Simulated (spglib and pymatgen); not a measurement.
**Eu2(ZnNi)5: one structure**

```yaml
crystal:
  lattice:
    - [3.93724, 0.00000, 0.00000]
    - [0.00000, 5.25858, 0.00000]
    - [0.00000, 0.00000, 8.93952]
  atoms:
    - { symbol: Eu, position: [0.00000, 0.50000, 0.00000] }
    - { symbol: Eu, position: [0.00000, 0.00000, 0.50000] }
    - { symbol: Zn, position: [0.50000, 0.00000, 0.00000] }
    - { symbol: Zn, position: [0.50000, 0.74735, 0.25712] }
    - { symbol: Zn, position: [0.50000, 0.25265, 0.74288] }
    - { symbol: Zn, position: [0.50000, 0.25265, 0.25712] }
    - { symbol: Zn, position: [0.50000, 0.74735, 0.74288] }
    - { symbol: Ni, position: [0.00000, 0.50000, 0.34219] }
    - { symbol: Ni, position: [0.00000, 0.50000, 0.65781] }
    - { symbol: Ni, position: [0.00000, 0.00000, 0.83372] }
    - { symbol: Ni, position: [0.00000, 0.00000, 0.16628] }
    - { symbol: Ni, position: [0.50000, 0.50000, 0.50000] }
```

Question: Write the same structure as an XYZ file.

Answer: 
```xyz
12
Lattice="3.9372 0.0000 0.0000 0.0000 5.2586 0.0000 0.0000 0.0000 8.9395" Properties=species:S:1:pos:R:3 pbc="T T T"
Eu     0.0000     2.6293     0.0000
Eu     0.0000     0.0000     4.4698
Zn     1.9686     0.0000     0.0000
Zn     1.9686     3.9300     2.2985
Zn     1.9686     1.3286     6.6410
Zn     1.9686     1.3286     2.2985
Zn     1.9686     3.9300     6.6410
Ni     0.0000     2.6293     3.0590
Ni     0.0000     2.6293     5.8805
Ni     0.0000     0.0000     7.4531
Ni     0.0000     0.0000     1.4865
Ni     1.9686     2.6293     4.4698
```

Structure: Materials Project mp-1225527, relaxed with DFT. (spglib and pymatgen; tolerance 0.01 Å.)
